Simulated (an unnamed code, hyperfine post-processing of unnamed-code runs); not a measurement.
# A contact shift by hand: 31P in Na3FeBPO7

A spin-polarised calculation (DFT, PBEsol+U, plane-wave PAW, default files (PAW set soft_2), collinear spin, scalar-relativistic; the unnamed code) with all Fe moments parallel (S = 2.5 each) puts a spin density ρ↑ − ρ↓ of 0.4619 e/Å³, counted along the moments, at one P nucleus (4 Fe through links of 134 to 140° (3) and 145° (1)). Take g = 2, spin-only moments and Θ = 0 K (a pure Curie law); γ/2π of 31P is 17.2515 MHz/T.

**Task.** Find the contact field, the hyperfine constant and the contact shift at 330 K and 270 K, supposing that the crystal is a paramagnet with these local moments at both.

1. A spin density ρ_s carries a moment density μB ρ_s, and the contact field is B_c = (2μ₀/3) μB ρ_s. For 1 e/Å³ that is 7.769 T, so B_c = 3.589 T.

2. With H = A S·I summed over the ions, A = γB_c/(2πS) = 17.2515 × 3.589 / 2.5 = 24.8 MHz.

3. In a field B0 the paramagnet reaches only a fraction of saturation, M/M_sat = g μB (S + 1) B0 / [3 k_B (T − Θ)]. At 330 K this is 4.7495e-03 per tesla, or 3.35 % at 7.05 T.

4. The shift is that fraction of B_c over B0, so B0 drops out: δ = 3.589 × 4.7495e-03 × 10⁶ = 17000 ppm at 330 K.

5. At 270 K it scales by (330 − Θ)/(270 − Θ) = 1.222, to 20800 ppm.

6. The sign says that the spin at the nucleus is parallel to the Fe moments, as where half-filled orbitals delocalise onto the site. Over this level and the 2 others of the session's ladder with the same moment and an open gap (any hybrids aside), the field runs from 3.43 to 3.59 T. Orbital and pseudocontact parts are not included.

Measured cost of this study's runs, whether or not they are used above (unnamed code, Na3FeBPO7, 26 atoms), all on 4 threads of Intel Xeon Platinum 8559C (Emerald Rapids), shared host:

| run | level | k-mesh | cutoff | runs | wall time |
| --- | --- | --- | --- | --- | --- |
| relaxation of atoms and fields at the nuclei | PBEsol+U, spin-polarised | 4×3×3 | 420 eV | 1 | 55 s |
| SCF and fields at the nuclei | PBEsol+U, spin-polarised | 4×4×3 | 420 eV | 3 | 22 to 39 s each |
| SCF and fields at the nuclei | r2SCAN+U, spin-polarised | 4×4×3 | 500 eV | 1 | 48 s |
| SCF and fields at the nuclei (altered settings) | PBEsol+U, spin-polarised | 3×3×2 | 700 eV | 1 | 27 s |

[Hosts, paths, dates, database ids (printed as entryN), source tags and the programs' standing remarks are cut or masked in the printed files.]
